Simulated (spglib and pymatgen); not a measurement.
Here is the system:

```
CELL_PARAMETERS angstrom
      0.00000     5.17246     5.17246
      5.17246     0.00000     5.17246
      5.17246     5.17246     0.00000
ATOMIC_POSITIONS crystal
  Bi 0.62500 0.12500 0.12500
  Bi 0.12500 0.12500 0.62500
  Bi 0.12500 0.62500 0.12500
  Bi 0.12500 0.12500 0.12500
  Ir 0.12500 0.62500 0.62500
  Ir 0.62500 0.62500 0.12500
  Ir 0.62500 0.12500 0.62500
  Ir 0.62500 0.62500 0.62500
  O  0.70717 0.70717 0.29283
  O  0.95717 0.95717 0.54283
  O  0.29283 0.29283 0.70717
  O  0.54283 0.54283 0.95717
  O  0.29283 0.70717 0.70717
  O  0.54283 0.95717 0.95717
  O  0.70717 0.29283 0.29283
  O  0.95717 0.54283 0.54283
  O  0.70717 0.29283 0.70717
  O  0.95717 0.54283 0.95717
  O  0.29283 0.70717 0.29283
  O  0.54283 0.95717 0.54283
  O  0.25000 0.25000 0.25000
  O  0.00000 0.00000 0.00000
```

Task: What is the symmetry of this crystal? Give space group, standard cell and sites.

Result: Cubic, point group m-3m, Pearson symbol cF88; the primitive cell holds 22 atoms. Sites, in one of the equivalent choices of origin:

Space group Fd-3m, origin choice 1 (No. 227); a = 10.345 Å, b = 10.345 Å, c = 10.345 Å, α = 90.00°, β = 90.00°, γ = 90.00°

```
atom  site  symmetry       x       y       z
----  ----  --------  ------  ------  ------
Bi     16d      .-3m  0.6250  0.6250  0.6250
Ir     16c      .-3m  0.1250  0.1250  0.1250
O      48f      2.mm  0.0000  0.0000  0.2072
O       8b      -43m  0.5000  0.5000  0.5000
```

Structure: Materials Project mp-558392, relaxed with DFT. Worked out with spglib and pymatgen to 0.01 Å.
